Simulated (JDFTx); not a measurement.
An input for a modified build of JDFTx (Co(0001), linear PCM (GLSSA13), water, 0.3 M NaF; bohr, hartree) and the course of its log:

```
lattice \
  4.6714031502 2.3357015656 0.0000000000 \
  0.0000000000 4.0455537878 0.0000000000 \
  0.0000000000 0.0000000000 56.6917837388
coords-type Lattice
ion Co 0.6666666668 0.6666666668 -0.1005285000 0
ion Co 0.0000000002 0.0000000002 -0.0335095000 0
ion Co 0.6666666668 0.6666666668 0.0335095000 0
ion Co 0.0000000002 0.0000000002 0.1005285000 0
ion-species pseudo/co_pbe_v1.2.upf
elec-cutoff 20 100
elec-ex-corr gga-PBE
coulomb-interaction Slab 001
coulomb-truncation-embed 0 0 0
kpoint-folding 12 12 1
elec-smearing Fermi 0.004
elec-n-bands 48
spintype z-spin
elec-initial-magnetization 6.8 no
initial-magnetic-moments Co 1.7 1.7 1.7 1.7
elec-initial-charge -0.0264
electronic-scf nIterations 100 energyDiffThreshold 1e-08 mixFraction 0.3
fluid LinearPCM
pcm-variant GLSSA13
fluid-solvent H2O
fluid-cation Na+ 0.3
fluid-anion F- 0.3
fluid-minimize nIterations 400 knormThreshold 1e-11
wavefunction read f1.wfns
elec-initial-eigenvals f1.eigenvals
fluid-initial-state f1.fluidState
dump-name f1_q1.$VAR
dump End State Ecomponents EigStats BandEigs Forces ElecDensity IonicPositions Fillings Kpoints Dtot FluidDebug BoundCharge FluidDensity
```

```
[one cycle in 5 is shown, and the last three; fluid-solver lines are left out]
	FillingsUpdate:  mu: -0.213502633  nElectrons: 67.973600  magneticMoment: [ Abs: 7.58395  Tot: +6.87570 ]
SCF: Cycle:  0   F: -594.542120408991423   dF: +2.043e-01   |Residual|: 2.041e-01   |deigs|: 8.306e-04
	FillingsUpdate:  mu: -0.196843616  nElectrons: 67.973600  magneticMoment: [ Abs: 7.57083  Tot: +6.87142 ]
SCF: Cycle:  5   F: -594.746305480007891   dF: -5.817e-04   |Residual|: 4.729e-03   |deigs|: 2.300e-03
	FillingsUpdate:  mu: -0.183824675  nElectrons: 67.973600  magneticMoment: [ Abs: 7.57504  Tot: +6.87049 ]
SCF: Cycle: 10   F: -594.746790269867120   dF: -1.305e-05   |Residual|: 1.097e-03   |deigs|: 1.800e-03
	FillingsUpdate:  mu: -0.183439505  nElectrons: 67.973600  magneticMoment: [ Abs: 7.57523  Tot: +6.87012 ]
SCF: Cycle: 15   F: -594.746807204653123   dF: +1.388e-07   |Residual|: 4.087e-04   |deigs|: 2.589e-04
	FillingsUpdate:  mu: -0.183370179  nElectrons: 67.973600  magneticMoment: [ Abs: 7.57376  Tot: +6.87042 ]
SCF: Cycle: 20   F: -594.746809400816687   dF: -5.615e-08   |Residual|: 2.202e-04   |deigs|: 3.221e-04
	FillingsUpdate:  mu: -0.183057370  nElectrons: 67.973600  magneticMoment: [ Abs: 7.57405  Tot: +6.87114 ]
SCF: Cycle: 25   F: -594.746809861283396   dF: +1.638e-07   |Residual|: 3.033e-04   |deigs|: 4.160e-04
	FillingsUpdate:  mu: -0.183271333  nElectrons: 67.973600  magneticMoment: [ Abs: 7.57363  Tot: +6.87178 ]
SCF: Cycle: 30   F: -594.746809631133488   dF: -4.475e-08   |Residual|: 2.849e-04   |deigs|: 2.305e-04
	FillingsUpdate:  mu: -0.183164439  nElectrons: 67.973600  magneticMoment: [ Abs: 7.57365  Tot: +6.87185 ]
SCF: Cycle: 35   F: -594.746810103797429   dF: -7.421e-08   |Residual|: 7.161e-05   |deigs|: 1.082e-04
	FillingsUpdate:  mu: -0.183105346  nElectrons: 67.973600  magneticMoment: [ Abs: 7.57369  Tot: +6.87184 ]
SCF: Cycle: 40   F: -594.746810019812528   dF: +5.693e-08   |Residual|: 1.266e-04   |deigs|: 5.466e-05
	FillingsUpdate:  mu: -0.183185676  nElectrons: 67.973600  magneticMoment: [ Abs: 7.57372  Tot: +6.87181 ]
SCF: Cycle: 45   F: -594.746810100471748   dF: -8.162e-08   |Residual|: 5.031e-05   |deigs|: 5.155e-05
	FillingsUpdate:  mu: -0.183170857  nElectrons: 67.973600  magneticMoment: [ Abs: 7.57372  Tot: +6.87178 ]
SCF: Cycle: 50   F: -594.746810111066225   dF: -1.422e-08   |Residual|: 3.876e-05   |deigs|: 4.865e-06
	FillingsUpdate:  mu: -0.183150402  nElectrons: 67.973600  magneticMoment: [ Abs: 7.57372  Tot: +6.87178 ]
SCF: Cycle: 55   F: -594.746810056363188   dF: +5.518e-08   |Residual|: 1.591e-04   |deigs|: 1.431e-05
	FillingsUpdate:  mu: -0.183171910  nElectrons: 67.973600  magneticMoment: [ Abs: 7.57372  Tot: +6.87178 ]
SCF: Cycle: 60   F: -594.746810099271670   dF: -3.532e-09   |Residual|: 1.179e-04   |deigs|: 6.721e-06
	FillingsUpdate:  mu: -0.183166139  nElectrons: 67.973600  magneticMoment: [ Abs: 7.57372  Tot: +6.87178 ]
SCF: Cycle: 65   F: -594.746810117787504   dF: -2.358e-09   |Residual|: 5.911e-05   |deigs|: 8.152e-06
	FillingsUpdate:  mu: -0.183154426  nElectrons: 67.973600  magneticMoment: [ Abs: 7.57373  Tot: +6.87177 ]
SCF: Cycle: 70   F: -594.746809998275921   dF: +1.122e-07   |Residual|: 2.165e-04   |deigs|: 1.962e-05
	FillingsUpdate:  mu: -0.183183397  nElectrons: 67.973600  magneticMoment: [ Abs: 7.57373  Tot: +6.87177 ]
SCF: Cycle: 75   F: -594.746810105723739   dF: -7.788e-10   |Residual|: 1.001e-04   |deigs|: 5.135e-06
	FillingsUpdate:  mu: -0.183187104  nElectrons: 67.973600  magneticMoment: [ Abs: 7.57373  Tot: +6.87177 ]
SCF: Cycle: 80   F: -594.746810074407222   dF: +3.323e-08   |Residual|: 6.783e-05   |deigs|: 9.410e-06
	FillingsUpdate:  mu: -0.183184300  nElectrons: 67.973600  magneticMoment: [ Abs: 7.57374  Tot: +6.87176 ]
SCF: Cycle: 85   F: -594.746810075648682   dF: +2.984e-08   |Residual|: 1.520e-04   |deigs|: 9.739e-06
	FillingsUpdate:  mu: -0.183183310  nElectrons: 67.973600  magneticMoment: [ Abs: 7.57373  Tot: +6.87177 ]
SCF: Cycle: 90   F: -594.746809937296348   dF: +2.723e-08   |Residual|: 2.773e-04   |deigs|: 1.706e-05
	FillingsUpdate:  mu: -0.183155560  nElectrons: 67.973600  magneticMoment: [ Abs: 7.57373  Tot: +6.87176 ]
SCF: Cycle: 95   F: -594.746810076055908   dF: +7.114e-09   |Residual|: 1.467e-04   |deigs|: 4.044e-05
	FillingsUpdate:  mu: -0.183195129  nElectrons: 67.973600  magneticMoment: [ Abs: 7.57373  Tot: +6.87177 ]
SCF: Cycle: 97   F: -594.746810053809327   dF: +3.376e-08   |Residual|: 7.852e-05   |deigs|: 2.188e-05
	FillingsUpdate:  mu: -0.183202289  nElectrons: 67.973600  magneticMoment: [ Abs: 7.57374  Tot: +6.87176 ]
SCF: Cycle: 98   F: -594.746810086617074   dF: -3.281e-08   |Residual|: 5.299e-05   |deigs|: 1.681e-05
	FillingsUpdate:  mu: -0.183187084  nElectrons: 67.973600  magneticMoment: [ Abs: 7.57372  Tot: +6.87177 ]
SCF: Cycle: 99   F: -594.746809907822694   dF: +1.788e-07   |Residual|: 1.939e-04   |deigs|: 3.958e-05
SCF: None of the convergence criteria satisfied after 100 iterations.
IonicMinimize: Iter:   0  F: -594.746809907822694  |grad|_K:  0.000e+00
IonicMinimize: Converged (|grad|_K<1.000000e-04).
```

This run gave no converged result. The loop ran out of cycles short of its threshold. It has stalled and not diverged: the last ten energies span 5e-07 Ha, so the total is near its end, but levels, forces and charges aren't shown converged.
